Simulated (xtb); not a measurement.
BH₃Na, SMILES [BH3-][Na], charge -1. All values are semi-empirical tight-binding results from xtb (GFN2-xTB unless named), good for trends rather than for accurate numbers. Geometry optimised at GFN2-xTB.

For metal compounds this method's bond lengths and energies can be far off.

Computed properties:
The point group as xtb finds it is C3v, the orbital gap is 1.47 eV and the zero-point energy is 14.9 kcal/mol. The G − E(el) at 298.15 K (modified RRHO) is 0.1 kcal/mol.
